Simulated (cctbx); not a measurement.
**What resolution and counting buy: Mn2NiS4**

Space group P2_1 (no. 4), a = 3.8320 Å, b = 11.3450 Å, c = 6.5589 Å, α = 90.00°, β = 106.59°, γ = 90.00°.

```csv
atom,mult.,x,y,z,Ueq (Å²)
Ni1,2,0.4153,0.7488,0.8136,0.0084
Mn1,2,0.7621,0.4297,0.7207,0.0103
Mn2,2,0.0245,0.5697,0.2693,0.0123
S1,2,0.5171,0.4988,0.9938,0.0151
S2,2,0.9724,0.2497,0.9275,0.0098
S3,2,0.9733,0.8892,0.5479,0.0112
S4,2,0.3935,0.1163,0.4477,0.0146
```

This is a model crystal, built by substitution and not relaxed, with assumed displacement parameters.

Five simulated data sets (cctbx; Mo Kα, λ = 0.71073 Å; 3 % proportional error) differ in resolution or exposure (noise floor 8 counts in the first three, 8 in the last two). Each is refined with the right model, isotropic at 1.1 Å and anisotropic otherwise. How do the figures of merit and the uncertainties move?

| d min (Å) | top counts | ⟨I/σ⟩ (unmerged, absences included) | unique | param. (scale apart) | Rint | R1 | GooF | largest s.u. xyz (fractional) | s.u. U of S1 (Å²) | largest error (Å) |
| --- | --- | --- | --- | --- | --- | --- | --- | --- | --- | --- |
| 1.1 | 5000 | 15.3 | 426 | 28 | 0.029 | 0.0205 | 1.12 | 0.00073 | 0.0006 | 0.0097 |
| 0.84 | 5000 | 13.1 | 971 | 63 | 0.032 | 0.0210 | 0.94 | 0.00039 | 0.0006 | 0.0121 |
| 0.6 | 5000 | 9.1 | 2624 | 63 | 0.041 | 0.0297 | 0.94 | 0.00029 | 0.0003 | 0.0083 |
| 0.75 | 300 | 2.1 | 1356 | 63 | 0.211 | 0.0881 | 0.91 | 0.00224 | 0.0033 | 0.0147 |
| 0.75 | 3000 | 9.4 | 1356 | 63 | 0.043 | 0.0283 | 0.92 | 0.00046 | 0.0007 | 0.0080 |

The number of reflections grows roughly as 1/d³: 426, 971 and 2624 here. R1 follows the noise rather than the truth: at 300 counts it is 0.0881, at 3000 counts 0.0283, while GooF is 0.91 and 0.92: the weights 1/σ² carry the noise. The s.u. of U (U11 where anisotropic) for S1 goes 0.0006, 0.0006, 0.0003 Å² with resolution and 0.0033, 0.0007 Å² with exposure.

Hardware for the 0.6 Å refinement: 0.61 s on 1 thread of Arm Neoverse N1 (shared host), peak memory 0.09 GiB.

[Logs are printed without paths, hosts, clocks, repeated set-up lines and the standing remarks that a program may print on its own settings, such as how far it seeks lower states.]
